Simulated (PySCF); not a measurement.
Gas-phase reaction: SiCl₂F₂ + SiCl₄ = 2 SiCl₃F

Computed with PySCF (xtb for GFN2) and rigid-rotor harmonic-oscillator thermochemistry at 1 bar. † marks an energy on the PBE0/def2-TZVP geometry and frequencies; other levels use their own. MP2 freezes the core. 6-31G* has spherical d functions here. All species are closed-shell singlets. B3LYP is the form with VWN-RPA correlation. MP2 isn't extrapolated to the basis-set limit; its ΔH°(298 K) is 2.2 kJ in def2-SVP and 3.3 kJ in def2-TZVPP. The harmonic model lacks anharmonicity and excited electronic states, which grow with temperature; levels with a mode under 35 cm⁻¹ are left out.

ΔH° and ΔS° at 298 K: B3LYP/6-31G* -4 kJ, 8 J/K; BLYP/def2-TZVP† 0 kJ, 8 J/K; GFN2-xTB 7 kJ, 8 J/K; HF/def2-TZVP† 1 kJ, 8 J/K; M06-2X/def2-TZVP† 2 kJ, 8 J/K; MP2/def2-TZVPP† 3 kJ, 8 J/K.

Task: With the heat capacities included, give log10 K (1 bar) at 500, 1000, 1400, 1800, 2000 K from B3LYP/6-31G*, BLYP/def2-TZVP†, GFN2-xTB, HF/def2-TZVP†, M06-2X/def2-TZVP†, MP2/def2-TZVPP†.

Result: 
| T (K) | B3LYP/6-31G* | BLYP/def2-TZVP† | GFN2-xTB | HF/def2-TZVP† | M06-2X/def2-TZVP† | MP2/def2-TZVPP† |
|---|---|---|---|---|---|---|
| 500 | 0.8 | 0.4 | -0.3 | 0.3 | 0.2 | 0.1 |
| 1000 | 0.6 | 0.4 | 0.0 | 0.4 | 0.3 | 0.3 |
| 1400 | 0.6 | 0.4 | 0.2 | 0.4 | 0.4 | 0.3 |
| 1800 | 0.5 | 0.4 | 0.2 | 0.4 | 0.4 | 0.3 |
| 2000 | 0.5 | 0.4 | 0.2 | 0.4 | 0.4 | 0.3 |
